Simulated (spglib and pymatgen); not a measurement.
**Ba$_{3}$PbO: a form to analyse**

```yaml
crystal:
  lattice:
    - [5.52185, 0.00000, 0.00000]
    - [0.00000, 5.52185, 0.00000]
    - [0.00000, 0.00000, 5.52185]
  atoms:
    - { symbol: Ba, position: [0.50000, 0.00000, 0.50000] }
    - { symbol: Ba, position: [0.00000, 0.50000, 0.50000] }
    - { symbol: Ba, position: [0.50000, 0.50000, 0.00000] }
    - { symbol: Pb, position: [0.00000, 0.00000, 0.00000] }
    - { symbol: O, position: [0.50000, 0.50000, 0.50000] }
```

Compute the reciprocal basis b1, b2, b3 (a_i·b_j = 2π δ_ij).

rows in 1/Å:
```
1.1379  0.0000  0.0000
0.0000  1.1379  0.0000
0.0000  0.0000  1.1379
```

Zone volume 1.473 Å⁻³.

How many irreducible k-points remain of a Γ-centred 8×8×8 mesh, with time reversal?

35 of 512.

The structure is the DFT-relaxed one (GGA, GGA+U or r2SCAN) of Materials Project entry mp-29242. By spglib and pymatgen, symprec 0.01 Å.
